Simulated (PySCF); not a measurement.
Gas-phase reaction: GeH2F2 + 3 GeH4 → 2 Ge2H6 + 2 HF

Computed with PySCF and rigid-rotor harmonic-oscillator thermochemistry at 1 bar. † marks an energy on the PBE0/def2-TZVP geometry and frequencies; other levels use their own. CCSD(T) freezes the core. 6-31G* has spherical d functions here. All species are closed-shell singlets. B3LYP is the form with VWN-RPA correlation. Ge: all electrons, no relativistic terms. GeH2F2: computed as isolated molecules; such fragments, hydroxides, amides, oligomers or adducts are transient or little studied in the gas. CCSD(T) isn't extrapolated to the basis-set limit; its ΔH°(298 K) is 108.1 kJ in def2-SVP and 71.9 kJ in def2-TZVPP. The harmonic model lacks anharmonicity and excited electronic states, which grow with temperature; levels with a mode under 35 cm⁻¹ are left out. Internal rotation in Ge2H6 is treated as a harmonic vibration of one conformer, which makes the entropy rough.

ΔH° and ΔS° at 298 K: B3LYP/6-31G* 161 kJ, 20 J/K; B3LYP/def2-TZVP† 100 kJ, 18 J/K; CCSD(T)/def2-SVP† 108 kJ, 18 J/K.

Problem. With the heat capacities included, give log10 K (1 bar) at 600, 800, 1000, 1400, 2500 K from B3LYP/6-31G*, B3LYP/def2-TZVP†, CCSD(T)/def2-SVP†.

Solution. 
```csv
T (K),B3LYP/6-31G*,B3LYP/def2-TZVP†,CCSD(T)/def2-SVP†
600,-12.7,-7.5,-8.2
800,-9.0,-5.1,-5.6
1000,-6.7,-3.7,-4.1
1400,-4.1,-2.0,-2.3
2500,-1.2,0.0,-0.2
```
